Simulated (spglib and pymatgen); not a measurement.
Film: K3CrF6, Fm-3m (No. 225), a = b = c = 8.7129 Å, α = β = γ = 90.00°.

Substrate: Ge, Fd-3m, origin choice 1 (No. 227), a = b = c = 5.6749 Å, α = β = γ = 90.00°; face (110).

Problem. How well do low-index faces of K3CrF6 match Ge (110)? Give a small common cell within about 3 % in length and 1 % in angle.

Solution. One answer among several that fit: lattice matching after Zur and McGill, cells up to 250 Å², about 3 % in length and 1 % in angle, strain as put on the film; geometry alone, chemistry at the interface ignored.

```json
[
 {"film face": "(001)", "film meshes": "none", "substrate meshes": "–", "area (Å²)": "–", "side 1 (Å)": "–", "side 2 (Å)": "–", "angle (°)": "–", "strain 1 (%)": "–", "strain 2 (%)": "–"},
 {"film face": "(110)", "film meshes": "4", "substrate meshes": "9", "area (Å²)": "204.9", "side 1 (Å)": "12.04", "side 2 (Å)": "17.02", "angle (°)": "90.0", "strain 1 (%)": "-2.3", "strain 2 (%)": "-2.3"},
 {"film face": "(111)", "film meshes": "none", "substrate meshes": "–", "area (Å²)": "–", "side 1 (Å)": "–", "side 2 (Å)": "–", "angle (°)": "–", "strain 1 (%)": "–", "strain 2 (%)": "–"},
 {"film face": "(211)", "film meshes": "none", "substrate meshes": "–", "area (Å²)": "–", "side 1 (Å)": "–", "side 2 (Å)": "–", "angle (°)": "–", "strain 1 (%)": "–", "strain 2 (%)": "–"}
]
```

Ge: The structure is the DFT-relaxed one (GGA, GGA+U or r2SCAN) of Materials Project entry mp-32.

Structure: Materials Project mp-1111695, relaxed with DFT. Worked out with spglib and pymatgen to 0.01 Å.
